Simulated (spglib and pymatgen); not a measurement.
Ba4Nb2WO12: a form to analyse

```cif
data_Ba12Nb6O36W3
_chemical_formula_sum 'Ba12 Nb6 W3 O36'
_space_group_name_H-M_alt 'R3m :H'
_space_group_IT_number 160
_space_group_name_Hall 'R 3 -2"'
_cell_length_a 5.87232
_cell_length_b 5.87232
_cell_length_c 28.61462
_cell_angle_alpha 90.000
_cell_angle_beta 90.000
_cell_angle_gamma 120.000
loop_
_atom_site_label
_atom_site_type_symbol
_atom_site_symmetry_multiplicity
_atom_site_Wyckoff_symbol
_atom_site_fract_x
_atom_site_fract_y
_atom_site_fract_z
_atom_site_occupancy
Ba1 Ba 3 a 0.00000 0.00000 0.28907 1
Ba2 Ba 3 a 0.00000 0.00000 0.71183 1
Ba3 Ba 3 a 0.00000 0.00000 0.13527 1
Ba4 Ba 3 a 0.00000 0.00000 0.86533 1
Nb1 Nb 3 a 0.00000 0.00000 0.00147 1
Nb2 Nb 3 a 0.00000 0.00000 0.42370 1
W1 W 3 a 0.00000 0.00000 0.58000 1
O1 O 9 b 0.00523 0.50262 0.29147 1
O2 O 9 b 0.16298 0.32597 0.03847 1
O3 O 9 b 0.00553 0.50277 0.12027 1
O4 O 9 b 0.17458 0.34917 0.21397 1
```

Problem. With the formal charges Ba +2, Nb +5, W +6, O -2, give the electrostatic site potentials and the Ewald energy per formula unit.

Solution. Ewald energy -787.09 eV per Ba4Nb2WO12 (-75943 kJ/mol). Potentials: Ba (3a at 0.000, 0.000, 0.289) -16.69 V, Ba (3a at 0.000, 0.000, 0.712) -17.92 V, Ba (3a at 0.000, 0.000, 0.135) -22.50 V, Ba (3a at 0.000, 0.000, 0.865) -21.86 V, Nb (3a at 0.000, 0.000, 0.001) -47.34 V, Nb (3a at 0.000, 0.000, 0.424) -52.05 V, W (3a) -58.69 V, O (9b at 0.005, 0.503, 0.291) 28.09 V, O (9b at 0.163, 0.326, 0.038) 26.11 V, O (9b at 0.006, 0.503, 0.120) 18.65 V, O (9b at 0.175, 0.349, 0.214) 21.68 V (zero of potential: the cell average). This is the point-charge term alone, without repulsion, polarisation or covalency.

The structure is the DFT-relaxed one (GGA, GGA+U or r2SCAN) of Materials Project entry mp-1228131. Worked out with spglib and pymatgen to 0.01 Å.
